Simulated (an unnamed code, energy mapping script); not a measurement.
# LuVN2: exchange couplings from total energies

How strongly do the moments of LuVN2 couple under PBE+U (3.2 eV)? The plan is to run several orders and fit a Heisenberg model.

Calculated with the unnamed code; PBE with U = 3.2 eV on V d, ortho-atomic projectors; plane waves, U on orthogonalised atomic orbitals unless named otherwise, collinear spin, no spin–orbit coupling.

## (1) Starting point

It takes space group Amm2 (No. 38, orthorhombic). The conventional cell has a = 4.285 Å, b = 4.834 Å, c = 5.808 Å, α = 90.00°, β = 90.00°, γ = 90.00°. Nearest to Lu lie 4 N at 2.32 Å. Nearest to V lie 4 N at 1.98 to 2.05 Å. N has 1 N at 1.39 Å and 2 V at 1.98 to 2.05 Å and 2 Lu at 2.32 Å nearest. invented: LuFeC2 (Amm2) with N for C, V for Fe. Farther neighbours and most contacts between anions are not listed.

This cell was built for the study (invented: LuFeC2 (Amm2) with N for C, V for Fe), not taken from an experiment; the compound need not form in this structure.

The cell was relaxed beforehand in the unnamed code under PBE with U = 3.2 eV on V d, ortho-atomic projectors, from parallel moments.

A Hubbard U penalises fractional filling of the shell. It raises the cost of virtual hops to the neighbours, so couplings that rest on such hops usually weaken.

## (2) A first run with parallel moments

One run in the crystal's own cell, under PBE with U = 2.88 eV on V d, ortho-atomic projectors, shows which elements keep a moment. Transition or f elements with 0.3 μB or more enter the spin model; moments induced on other atoms do not.

The input, input.yaml:

```yaml
crystal:
  lattice:
    - [4.284673931, 0.0, 0.0]
    - [0.0, 2.416935457, 2.90375702]
    - [0.0, -2.416935457, 2.90375702]
  atoms:
    - { symbol: Lu, position: [0.0, 0.852537595, 0.852537595] }
    - { symbol: V, position: [0.5, 0.422327176, 0.422327176], spin: 2.0 }
    - { symbol: "N", position: [0.5, 0.899130204, 0.611004856] }
    - { symbol: "N", position: [0.5, 0.611004856, 0.899130204] }
magnetization:
  spin_polarized: true
kpoints:
  mp_grid: { grid: [6, 7, 7] }
hamiltonian:
  xc: pbe
  hubbard:
    sites: [{ species: V, l: d, u_eff: 2.88 }]
    projectors: ortho-atomic
scf:
  occupations: { method: fermi_dirac, width: 0.05 }
output:
  eigenvalues: true
```

Run with:

```bash
$ dft run input.yaml --threads 4 --pin off --max-ram 8192MiB --backend cpu --events-out ev --progress --plain --runs-dir out
```

Numbers of over 12 decimals in the logs are rounded to 6 here.

The program printed:

```text
Engine: dft, aarch64-unknown-linux-gnu
Pseudopotentials: kind: paw
Pseudopotential: Lu, paw, valence charge 25, recommended cutoff 420 eV (normal), Lu.paw
Pseudopotential: V, paw, valence charge 13, recommended cutoff 420 eV (normal), V.paw
Pseudopotential: N, paw, valence charge 5, recommended cutoff 420 eV (normal), N.paw
Functional definition: PBE
  parameter kappa = 0.804
  parameter beta = 0.066725
  exchange = pbe_x(kappa = kappa, mu = beta*pi^2/3)
  correlation = pbe_c(beta = beta)
Crystal: 4 atoms, lattice volume = 60.141 Å³
Basis set: ecut = 420 eV, 1179 PW (Γ)
Bands: 30, of which v1, the nominal top of the filled ones, is band 24 counted from 1 (23 counted from 0)
Symmetry: 4 space group operations
Space group: Amm2 (ITA 38), of the structure as read, at distance tolerance 3.9e-5 Å
Magnetic group: BNS 38.187 (UNI 285), of the structure as read, at distance tolerance 3.9e-5 Å
k-points: 64 of 294 (time reversal used)
Non-local potential: Lu, projectors of the file, l = 0: 3, l = 1: 2, l = 2: 2, l = 3: 3
Non-local potential: V, projectors of the file, l = 0: 3, l = 1: 2, l = 2: 3, l = 3: 1
Non-local potential: N, projectors of the file, l = 0: 2, l = 1: 2, l = 2: 1
PAW form: soft (Blöchl's): semilocal exchange-correlation on the pseudo side does not see the compensation charge
PAW one-centre angular grid: Lu, 590 points (default); XC on 64 Gauss nodes
PAW one-centre angular grid: V, 590 points (default); XC on 64 Gauss nodes
PAW one-centre angular grid: N, 110 points (default); XC on 64 Gauss nodes
Initial density: superposition of atomic densities (chi_scale 0.1, normalization cell, long waves kept (reshape's long-wave potential 0.01 eV rms))
Starting moments: Σ|m| = 2 μB on 1 of 4 sites
Initial wavefunctions: pseudopotential atomic-orbital guess
Functional: x = pbe(κ = 0.804, μ = 0.219515), c = pbe(β = 0.066725)
SCF iter   1: F=—  HF=-18412.207463 eV  |F-HF|=—  |Δ(HF+E_count)|=         —  Δρ=3.84e-2 (↑3.84e-2 ↓3.35e-2)  dr2=3.27e0  dr2_m=8.40e-2  M=1.932 μB ∫|m|=2.296 μB  β_m=0.30  ethr=3.10e-3  ⟨swp⟩=5.2  Hψ=17974  notcnv=0
preconditioner: auto → Kerker (q_TF=auto, 2.628 Å⁻¹)  [metal: Δε(μ)=0.009 eV  Ē_g=12.780 eV  σ=0.050 eV  W_gap=0.04  n_scr=22 (ndim 8)  ℏωp=29.5 eV  f_vac=0.000  D(μ)=1.88/eV (n_scr^D=16)]
spin=Collinear: Kerker preconditioning applied to the charge; magnetization (m = ρ↑ − ρ↓) channel mixes plain (no charge-response kernel on spin).
SCF iter   2: F=—  HF=-18411.896280 eV  |F-HF|=—  |Δ(HF+E_count)|=   3.11e-1  Δρ=2.96e-2 (↑2.96e-2 ↓2.36e-2)  dr2=1.47e0  dr2_m=9.24e-2  M=2.000 μB ∫|m|=2.438 μB  β_m=1.00  ethr=3.10e-3  ⟨swp⟩=3.0  Hψ=7626  notcnv=0  defer=69
[...]
SCF iter  24: F=—  HF=-18411.782874 eV  |F-HF|=—  |Δ(HF+E_count)|=   6.90e-8  Δρ=1.03e-5 (↑1.03e-5 ↓5.23e-6)  dr2=5.16e-8  dr2_m=1.54e-8  M=2.005 μB ∫|m|=2.615 μB  β_m=0.77  ethr=2.08e-10  ⟨swp⟩=6.1  Hψ=20064  notcnv=0
SCF iter  25: F=-18411.782874 eV  HF=-18411.782874 eV  |F-HF|=6.42e-8  |Δ(HF+E_count)|=   6.70e-8  Δρ=8.27e-6 (↑8.27e-6 ↓3.14e-6)  dr2=5.10e-8  dr2_m=7.69e-9  M=2.005 μB ∫|m|=2.615 μB  ethr=1.08e-10  ⟨swp⟩=4.4  Hψ=13181  notcnv=0
SCF 1 converged in 25 iterations: F = -18411.782874 eV  dr2 = 5.10e-8
[...]
Symmetry: 2 space group operations
k-points: 88 of 294 (time reversal used)
[...]
Starting moments: Σ|m| = 2 μB on 1 of 4 sites; this step starts from the density that it was given
[...]
spin=Collinear: Kerker preconditioning applied to the charge; magnetization (m = ρ↑ − ρ↓) channel mixes plain (no charge-response kernel on spin).
[...]
an SCF along what the orbitals of the run's state read of its open shells (or to have them read: on a GPU, or by another smearing), with 2 of the crystal's symmetry operations given up (88 k-points in place of 64), reached no lower state that the run goes on to. This is no proof of a minimum
SCF converged after 25 iterations
Magnetization: 2.0050 μB (25.0025 up, 22.9975 down)
Absolute magnetization: 2.6169 μB (∫|ρ↑−ρ↓|, with the PAW one-centre terms)
Spin contamination: 0.2069 ħ² per cell (⟨S²⟩ above its minimum at these occupations)
Per-site moments (μB) at R_I (Å): [(-0.00506199, 0.958117), (1.610591, 0.815025), (-0.064890, 0.574514), (-0.064890, 0.574514)]
Free energy (F): -18411.782874 eV
Harris-Foulkes:  -18411.782874 eV  (|F-HF|=6.42e-8)
Internal energy: -18411.777649 eV  (E = F + TS)
E sigma→0 (E₀):  -18411.780262 eV
Entropy (-TS):   -0.005225 eV (-1.306 meV/atom)
Fermi energy:    12.955704 eV
--- Per-component energies (eV) ---
  E_band       = -209.230770
  E_kinetic    = 1016.964700
  E_local      = -8639.974109  (includes V_loc(G=0)·N_el)
  E_nonlocal   = 624.531209
  E_hartree    = 3625.209585
  E_xc         = -467.893343
  E_vxc        = -575.187423  (∫ρ·V_xc dr)
  E_hubbard    = 2.167582  (on-site DFT+U / exact-exchange correction)
  E_vhub       = -1.011182  (the Hubbard potential's part of the band-sum identity)
  E_paw        = -8742.838693  (= ΣΔE_a)
  E_vpaw       = 115.027400  (= ΣTr[D̂ρ^β])
  E_aug_tail   = 0.000500  (compensation charges beyond the density's cutoff)
  E_ewald      = -5829.945080
  E_smearing   = -0.005225  (= −TS)
  E_closure    = -0.000000  (closes the sum)
  Σ components = -18411.782874   (vs F -18411.782874, Δ=0.00e0)
--- Band table (eV; the first three rows and the last of 128) ---
  k-point 0 ↑: bands = [... 20 lower, 9.6083, 9.8304, 10.3154, 11.0437, 12.6312, 14.3377, 14.4474, 14.8913, ... 2 higher]
  k-point 1 ↑: bands = [... 20 lower, 9.7167, 9.8052, 10.2650, 11.0348, 12.6103, 14.2183, 14.4557, 14.7532, ... 2 higher]
  k-point 2 ↑: bands = [... 20 lower, 9.7046, 9.7086, 10.4624, 11.0634, 12.5689, 13.7594, 14.1625, 15.1816, ... 2 higher]
  k-point 63 ↓: bands = [... 20 lower, 10.6104, 11.1307, 12.3911, 14.1160, 14.1234, 15.1964, 15.5743, 16.4949, ... 2 higher]
Occupation matrices written to <dir>
```

It took 46 s on 4 threads of Arm Neoverse V1, shared host; peak memory 1.2 GiB; 3 min of CPU time.

Spin moment in the sphere by atom:

```
atom  spin moment in the sphere (μB)
 Lu1                           -0.01
  V2                            1.61
  N3                           -0.06
  N4                           -0.06
```

The run ends ferromagnetic; V carries the moments.

## (3) Seed run in the crystal's own cell

A corrected shell can settle in several orbital fillings. One parallel run, with an occupation width a fifth wider than the orders use, therefore is to supply the occupation matrices. All orders start from them.

input.yaml, the sections that differ from step 2:

```yaml
kpoints:
  mp_grid: { grid: [9, 10, 10] }
hamiltonian:
  xc: pbe
  hubbard:
    sites: [{ species: V, l: d, u_eff: 3.2 }]
    projectors: ortho-atomic
scf:
  occupations: { method: fermi_dirac, width: 0.06 }
# crystal, magnetization, output: as in step 2
```

The program printed:

```text
[...]
Crystal: 4 atoms, lattice volume = 60.141 Å³
Basis set: ecut = 420 eV, 1179 PW (Γ)
Bands: 30, of which v1, the nominal top of the filled ones, is band 24 counted from 1 (23 counted from 0)
Symmetry: 4 space group operations
[...]
k-points: 155 of 900 (time reversal used)
[...]
Starting moments: Σ|m| = 2 μB on 1 of 4 sites
[...]
SCF iter   1: F=—  HF=-18411.908695 eV  |F-HF|=—  |Δ(HF+E_count)|=         —  Δρ=3.84e-2 (↑3.84e-2 ↓3.39e-2)  dr2=3.30e0  dr2_m=8.64e-2  M=1.930 μB ∫|m|=2.316 μB  β_m=0.30  ethr=3.10e-3  ⟨swp⟩=5.2  Hψ=43425  notcnv=0
[...]
SCF iter  26: F=-18411.544219 eV  HF=-18411.544219 eV  |F-HF|=5.21e-9  |Δ(HF+E_count)|=  5.53e-10  Δρ=3.87e-6 (↑3.87e-6 ↓1.82e-6)  dr2=9.52e-9  dr2_m=1.82e-9  M=2.010 μB ∫|m|=2.664 μB  ethr=2.08e-10  ⟨swp⟩=2.7  Hψ=37042  notcnv=0
SCF 1 converged in 26 iterations: F = -18411.544219 eV  dr2 = 9.52e-9
[...]
Symmetry: 2 space group operations
k-points: 251 of 900 (time reversal used)
[...]
SCF converged after 26 iterations
Magnetization: 2.0101 μB (25.0051 up, 22.9949 down)
Absolute magnetization: 2.6666 μB (∫|ρ↑−ρ↓|, with the PAW one-centre terms)
[...]
Per-site moments (μB) at R_I (Å): [(-0.00906286, 0.958117), (1.636404, 0.815025), (-0.067620, 0.574514), (-0.067620, 0.574514)]
Free energy (F): -18411.544219 eV
[...]
Internal energy: -18411.535972 eV  (E = F + TS)
E sigma→0 (E₀):  -18411.540096 eV
Entropy (-TS):   -0.008247 eV (-2.062 meV/atom)
Fermi energy:    12.950142 eV
[...]
--- Band table (eV; the first three rows and the last of 310) ---
  k-point 0 ↑: bands = [... 20 lower, 9.5757, 9.7863, 10.3322, 10.9052, 12.5666, 14.3334, 14.4650, 14.9475, ... 2 higher]
  k-point 1 ↑: bands = [... 20 lower, 9.6381, 9.7787, 10.2991, 10.9006, 12.5522, 14.2935, 14.4751, 14.8357, ... 2 higher]
  k-point 2 ↑: bands = [... 20 lower, 9.7435, 9.7587, 10.2699, 10.9046, 12.5193, 14.0673, 14.3769, 14.9076, ... 2 higher]
  k-point 154 ↓: bands = [... 20 lower, 10.6933, 11.2647, 12.1942, 14.1777, 14.2978, 15.3349, 15.4738, 16.7694, ... 2 higher]
Occupation matrices written to <dir>
```

Elapsed: 2.2 min, on 4 threads; peak memory 2.7 GiB; 8.2 min of CPU time.

Read from the output:

```yaml
final_state: ferromagnetic
electrons_in_the_corrected_shells: 3.706 e
largest_moment: 1.636 μB
```

## (4) Parallel start in cell A (8 atoms)

The parallel order is the zero of energy for this cell and mesh.

The input, input.yaml:

```yaml
crystal:
  lattice:
    - [0.0, 4.833870914, 0.0]
    - [-4.284673931, 2.416935457, -2.90375702]
    - [-4.284673931, 2.416935457, 2.90375702]
  atoms:
    - { symbol: Lu, position: [0.5, 0.647462405, 0.352537595] }
    - { symbol: Lu, position: [0.0, 0.147462405, 0.852537595] }
    - { symbol: V, position: [0.75, 0.827672824, 0.672327176], spin: 2.0 }
    - { symbol: V, position: [0.25, 0.327672824, 0.172327176], spin: 2.0 }
    - { symbol: "N", position: [0.894062674, 0.49493247, 0.00506753] }
    - { symbol: "N", position: [0.394062674, 0.99493247, 0.50506753] }
    - { symbol: "N", position: [0.605937326, 0.49493247, 0.00506753] }
    - { symbol: "N", position: [0.105937326, 0.99493247, 0.50506753] }
magnetization:
  spin_polarized: true
kpoints:
  mp_grid: { grid: [9, 9, 9] }
hamiltonian:
  xc: pbe
  hubbard:
    sites:
      - { species: V, l: d, u_eff: 3.2 }
      - { site: 2, l: d, u_eff: 3.2, starting_ns: [{ spin: up, occupation_matrix: v2_major }, { spin: down, occupation_matrix: v2_minor }] }
      - { site: 3, l: d, u_eff: 3.2, starting_ns: [{ spin: up, occupation_matrix: v2_major }, { spin: down, occupation_matrix: v2_minor }] }
    projectors: ortho-atomic
    occupation_matrices:
      v2_major:
        matrix:
          - [0.454, 0.0, 0.0, -0.169, 0.0]
          - [0.0, 0.932, 0.0, 0.0, 0.0]
          - [0.0, 0.0, 0.355, 0.0, 0.0]
          - [-0.169, 0.0, 0.0, 0.48, 0.0]
          - [0.0, 0.0, 0.0, 0.0, 0.795]
      v2_minor:
        matrix:
          - [0.125, 0.0, 0.0, 0.005, 0.0]
          - [0.0, 0.048, 0.0, 0.0, 0.0]
          - [0.0, 0.0, 0.247, 0.0, 0.0]
          - [0.005, 0.0, 0.0, 0.184, 0.0]
          - [0.0, 0.0, 0.0, 0.0, 0.085]
scf:
  occupations: { method: fermi_dirac, width: 0.05 }
output:
  eigenvalues: true
  write_density: true
  write_potential: true
  elf: true
  volumetric_format: npy
```

The program printed:

```text
[...]
Crystal: 8 atoms, lattice volume = 120.283 Å³
Basis set: ecut = 420 eV, 2355 PW (Γ)
Bands: 60, of which v1, the nominal top of the filled ones, is band 48 counted from 1 (47 counted from 0)
Symmetry: 8 space group operations
[...]
k-points: 125 of 729 (time reversal used)
[...]
Starting moments: Σ|m| = 4 μB on 2 of 8 sites
[...]
SCF iter   1: F=—  HF=-36824.249300 eV  |F-HF|=—  |Δ(HF+E_count)|=         —  Δρ=4.57e-2 (↑4.57e-2 ↓3.41e-2)  dr2=5.55e0  dr2_m=4.85e-1  M=3.999 μB ∫|m|=4.726 μB  β_m=1.00  ethr=3.10e-3  ⟨swp⟩=6.9  Hψ=63623  notcnv=0  defer=7
[...]
SCF iter  16: F=-36823.084840 eV  HF=-36823.084840 eV  |F-HF|=8.69e-9  |Δ(HF+E_count)|=   5.86e-8  Δρ=2.71e-6 (↑2.71e-6 ↓2.26e-6)  dr2=2.24e-8  dr2_m=6.96e-10  M=4.017 μB ∫|m|=5.339 μB  ethr=1.04e-10  ⟨swp⟩=14.3  Hψ=80691  notcnv=0
SCF 1 converged in 16 iterations: F = -36823.084840 eV  dr2 = 2.24e-8
[...]
SCF converged after 16 iterations
Magnetization: 4.0168 μB (50.0084 up, 45.9916 down)
Absolute magnetization: 5.3432 μB (∫|ρ↑−ρ↓|, with the PAW one-centre terms)
[...]
Per-site moments (μB) at R_I (Å): [(-0.00941608, 0.958117), (-0.00941608, 0.958117), (1.637487, 0.815025), (1.637487, 0.815025), (-0.068244, 0.574514), (-0.068244, 0.574514), (-0.068244, 0.574514), (-0.068244, 0.574514)]
Free energy (F): -36823.084840 eV
[...]
Internal energy: -36823.072459 eV  (E = F + TS)
E sigma→0 (E₀):  -36823.078650 eV
Entropy (-TS):   -0.012381 eV (-1.548 meV/atom)
Fermi energy:    12.939804 eV
[...]
--- Specified on-site occupations, and those of the state reported ---
  electrons in the specified blocks: 7.4100 specified, 7.4106 found
  site 3 (l=d) ↑: largest change of an orbital's occupation 0.0063; electrons 3.0160 specified, 3.0178 found; spectral distance 0.0067
[...]
site 2 (l=d) ↓: largest change of an orbital's occupation 0.0006; electrons 0.6890 specified, 0.6875 found; spectral distance 0.0007
[...]
--- Band table (eV; the first three rows and the last of 250) ---
  k-point 0 ↑: bands = [... 44 lower, 10.7001, 10.9091, 10.9774, 12.1142, 12.2866, 12.5733, 13.1501, 14.2130, ... 8 higher]
  k-point 1 ↑: bands = [... 44 lower, 10.6926, 10.9375, 10.9973, 11.9425, 12.4299, 12.6138, 13.2713, 14.1144, ... 8 higher]
  k-point 2 ↑: bands = [... 44 lower, 10.6722, 11.0110, 11.0479, 11.6889, 12.6419, 12.7267, 13.5408, 13.8931, ... 8 higher]
  k-point 124 ↓: bands = [... 44 lower, 11.8431, 12.5958, 14.1519, 14.2698, 14.8015, 14.9230, 15.1870, 15.3093, ... 8 higher]
Occupation matrices written to <dir>
```

Wall time 1.9 min (4 threads); peak memory 1.6 GiB.

Spin moment in the sphere by atom:

```
atom  spin moment in the sphere (μB)
 Lu1                           -0.01
 Lu2                           -0.01
  V3                            1.64
  V4                            1.64
  N5                           -0.07
  N6                           -0.07
  N7                           -0.07
  N8                           -0.07
```

The run ends ferromagnetic.

Spin density in the ac plane at fractional y = 0.495, with atoms of N within 0.2 Å of it.

Ten even steps from '0' (-0.12 e/Å³) to '9' (0.31 e/Å³), each cell a mean:
```
12333321002210
12233322112221
22222222222222
22222222222333
22222222222233
22222222222222
22222222222222
22222222222222
22222222222222
22222222222222
33333222222233
44443322222233
46764322222223
46995322222222
34675321122201
23344321022210
```
Columns run along a (4.8 Å), rows up along c (5.7 Å). Atoms in or near the plane, at fractional coordinates: N at (0.89, 0.01), N at (0.61, 0.01).

ELF in the ac plane at fractional y = 0.495, with atoms of N within 0.2 Å of it. It is the smooth field of the valence electrons, not physical close to the nuclei.

Ten even steps from '_' (0.04) to '@' (0.84), each cell a mean:
```
@@##::______++@@##++####++**
@@%%--______--##@@@@##++##@@
%%##--..____..--**%%**----**
----::..______..::==--......
..::....________..::::......
----::..__________..--------
****==..__......____--++****
%%##**::__::++++--....==##%%
%%%%**--__::**%%##--..::**%%
******==....++%%%%++....--**
--------::__::++**++..__::--
........::::....::......::::
..::::::..--**++::..::++**--
::::====..==@@@@%%++**@@@@%%
**..::--..--%%@@**##%%####@@
%%==______..####::--%%**..++
```
Columns run along a (4.8 Å), rows up along c (5.7 Å). Atoms in or near the plane, at fractional coordinates: N at (0.89, 0.01), N at (0.61, 0.01).

[end of part 1 of 3]

[Logs and program files are shortened in this print: banners, set-up blocks, solver, clock and traceback lines can be left out without a mark of their own.]

[Logs are printed without paths, hosts, clocks, repeated set-up lines and the standing remarks that a program may print on its own settings, such as how far it seeks lower states.]

[Hosts, paths, dates, database ids (printed as entryN), source tags and the programs' standing remarks are cut or masked in the printed files.]

[Where a cell is said to come from a database of computed structures, the database is the Materials Project.]
